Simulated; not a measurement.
Unnamed-code run on Cd (P-3m1, 2 atoms in the cell): self-consistent single point.

Method: PBE, harder PAW files (source: dft) (plane waves; the unnamed code).

```
Cd
1.0
    1.48553    -2.57301     0.00000
    1.48553     2.57301     0.00000
    0.00000     0.00000     5.60314
Cd
2
Direct
  0.33333   0.66667   0.25892
  0.66667   0.33333   0.75000
```

Reference input (self-consistent single point, DFT, PBE, plane waves, default PAW files): basis.ecutwfc = 420 eV; kpoints.mp_grid.grid = 13 13 6; hamiltonian.xc = pbe; hamiltonian.pseudopotentials = {kind: paw} (the program's default PAW files); scf.occupations.method = gaussian; scf.occupations.width = 0.1 eV. This run's input differs from it in these lines:

Input for the unnamed code:
```diff
@@ -9,3 +9,3 @@
 basis:
-  ecutwfc: 420.0
+  ecutwfc: 780.0
 kpoints:
@@ -14,3 +14,3 @@
   xc: pbe
-  pseudopotentials: { kind: paw }
+  pseudopotentials: { kind: paw, source: dft }
 scf:
```

Output, abridged:

```
SCF iter   1: F=—  HF=-16511.897392 eV  |F-HF|=—  |Δ(HF+E_count)|=         —  Δρ=3.16e-2  dr2=4.83e-1  ethr=3.10e-3  ⟨swp⟩=4.0  Hψ=8964  notcnv=0
all-band conjugate gradients solve this SCF's bands
preconditioner: auto → Kerker (q_TF=auto, 2.697 Å⁻¹)
SCF iter   2: F=—  HF=-16511.808658 eV  |F-HF|=—  |Δ(HF+E_count)|=   8.87e-2  Δρ=1.62e-2  dr2=1.37e-1  ethr=1.21e-3  ⟨swp⟩=2.0  Hψ=4010  notcnv=0  defer=6
   [... lines left out ...]
SCF iter   5: F=—  HF=-16511.780378 eV  |F-HF|=—  |Δ(HF+E_count)|=   1.19e-4  Δρ=4.08e-4  dr2=4.79e-5  ethr=1.28e-6  ⟨swp⟩=2.2  Hψ=4440  notcnv=0  defer=6
SCF iter   6: F=—  HF=-16511.780385 eV  |F-HF|=—  |Δ(HF+E_count)|=   7.31e-6  Δρ=8.31e-5  dr2=3.00e-6  ethr=1.20e-7  ⟨swp⟩=2.0  Hψ=4031  notcnv=0  defer=6
SCF iter   7: F=—  HF=-16511.780386 eV  |F-HF|=—  |Δ(HF+E_count)|=   9.66e-7  Δρ=1.53e-5  dr2=1.44e-7  ethr=7.50e-9  ⟨swp⟩=2.9  Hψ=4019  notcnv=0  defer=6
SCF iter   8: F=-16511.780386 eV  HF=-16511.780386 eV  |F-HF|=1.56e-9  |Δ(HF+E_count)|=   1.34e-8  Δρ=2.96e-6  dr2=4.69e-9  ethr=2.50e-10  ⟨swp⟩=4.3  Hψ=9176  notcnv=0
SCF 1 converged in 8 iterations: F = -16511.780386 eV  dr2 = 4.69e-9
Free energy (F): -16511.780386 eV
Internal energy: -16511.777755 eV  (E = F + TS)
E sigma→0 (E₀):  -16511.779071 eV
Entropy (-TS):   -0.002631 eV (-1.316 meV/atom)
Fermi energy:    14.759578 eV
--- Forces (eV/Å), atoms counted from 1 ---
  atom   1  Cd     0.00000000     0.00000000    -0.10338060
  atom   2  Cd     0.00000000    -0.00000000     0.10338060
--- Stress (GPa, compression-positive) ---
        3.867688      -0.000000      -0.000000
       -0.000000       3.867688      -0.000000
       -0.000000      -0.000000       2.305147
  P = ⅓ Tr σ = 3.3468 GPa (33.468 kbar)
  The stress holds the Pulay correction. Without it, at fixed plane waves, as pw.x and ABINIT print it: P = 3.3401 GPa
```

The run converged in 8 iterations. Against the reference run the pressure moves little (3.34 to 3.35 GPa) and the largest force stays at 0.103 eV/Å.

The starting cell has typed, rounded lattice constants, without a prior relaxation at this level. Its lattice was rescaled by up to half a per cent. One atom was moved a little off its site on purpose. The unnamed code's pressure includes its estimate of the finite-basis (Pulay) stress.
